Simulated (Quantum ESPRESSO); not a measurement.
Field gradients of K2LiInF6 from PBE PAW (JTH datasets; density from pw.x of a modified build of Quantum ESPRESSO, gradients reconstructed from it by a script), 22.5 Ha, k-mesh 5×5×5 through Γ:

```
CELL_PARAMETERS angstrom
      0.00000     4.19872     4.19872
      4.19872     0.00000     4.19872
      4.19872     4.19872     0.00000
ATOMIC_POSITIONS crystal
  K  0.75000 0.75000 0.75000
  K  0.25000 0.25000 0.25000
  Li 0.50000 0.50000 0.50000
  In 0.00000 0.00000 0.00000
  F  0.74938 0.25062 0.25062
  F  0.25062 0.74938 0.74938
  F  0.25062 0.74938 0.25062
  F  0.74938 0.25062 0.74938
  F  0.25062 0.25062 0.74938
  F  0.74938 0.74938 0.25062
```
Geometry: a computed entry of the Materials Project; it was not checked against measured cells. It is K2LiInF6 in Fm-3m; whether this form has been observed was not checked. Stability against distortions was not tested.

Vzz is the sum of three terms, each taken along its main axis: the smooth valence density, the ions (nucleus and frozen core) with the augmentation charges of all other spheres, and the all-electron minus smooth density in the atom's own sphere. The split hangs on the datasets.  Cores are frozen. Against all-electron runs on small test molecules, this scheme's |Vzz| missed by −6 to +4 % (−29 % in KF) on F.

| site | smooth valence density | ions and other spheres | own sphere | Vzz (a.u.) |
|---|---|---|---|---|
| F (atoms 5, 6, 7, 8, 9, 10) | -0.094 | 0.248 | ? | ? |

Task: Complete the blanks.

Result: 
- F (atoms 5, 6, 7, 8, 9, 10), own sphere: 0.719
- F (atoms 5, 6, 7, 8, 9, 10), Vzz (a.u.): 0.873
